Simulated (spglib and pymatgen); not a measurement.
Cs3Sb2I9: a form to analyse

Space group P-3m1 (No. 164); a = b = 8.517 Å, c = 10.530 Å, α = β = 90.00°, γ = 120.00°

```tsv
atom	site	symmetry	x	y	z
Cs	1a	-3m.	0.0000	0.0000	0.0000
Cs	2d	3m.	0.3333	0.6667	0.3286
Sb	2d	3m.	0.6667	0.3333	0.1881
I	3e	.2/m.	0.0000	0.5000	0.0000
I	6i	.m.	0.3356	0.1678	0.3366
```

Task: Compute the powder pattern for Cu Kα1 radiation (λ = 1.54056 Å).

Result: Simulated powder pattern, Cu Kα1, λ = 1.54056 Å (kinematic, ideal powder, no thermal factors, no anomalous dispersion; the 30 strongest lines at most, above 1 %, up to 2θ = 90°):

```
2θ (°)  I/Imax (%)                    hkl
------  ----------  ---------------------
11.99          4.4             (1 0 -1 0)
14.65           13  (0 1 -1 1)+(1 0 -1 1)
20.71          4.8  (1 0 -1 2)+(0 1 -1 2)
20.84          5.0             (1 1 -2 0)
25.35           27                 (0003)
25.57           78  (2 0 -2 1)+(0 2 -2 1)
26.90          3.1             (1 1 -2 2)
29.55          100  (0 2 -2 2)+(2 0 -2 2)
33.04          2.1             (1 1 -2 3)
33.21          3.2  (1 2 -3 1)+(2 1 -3 1)
36.44          2.4  (2 1 -3 2)+(1 2 -3 2)
42.14           37  (2 0 -2 4)+(0 2 -2 4)
42.41           37             (2 2 -4 0)
49.82           13  (0 2 -2 5)+(2 0 -2 5)
50.06           25             (2 2 -4 3)
50.18           12  (0 4 -4 1)+(4 0 -4 1)
52.07          6.1                 (0006)
52.54           20  (4 0 -4 2)+(0 4 -4 2)
61.33           12  (0 4 -4 4)+(4 0 -4 4)
67.15          5.9  (2 0 -2 7)+(0 2 -2 7)
67.45          5.2  (4 0 -4 5)+(0 4 -4 5)
67.75          9.8  (4 2 -6 1)+(2 4 -6 1)
69.33           15             (2 2 -4 6)
69.73           17  (2 4 -6 2)+(4 2 -6 2)
76.83          5.4  (0 2 -2 8)+(2 0 -2 8)
77.40           12  (4 2 -6 4)+(2 4 -6 4)
77.59          6.3             (6 0 -6 0)
82.73          3.4  (0 4 -4 7)+(4 0 -4 7)
83.01          6.0  (2 4 -6 5)+(4 2 -6 5)
83.19          5.7  (6 0 -6 3)+(0 6 -6 3)
```

Coordinates from mp-541014 of the Materials Project (computed, not measured). Worked out with spglib and pymatgen to 0.01 Å.
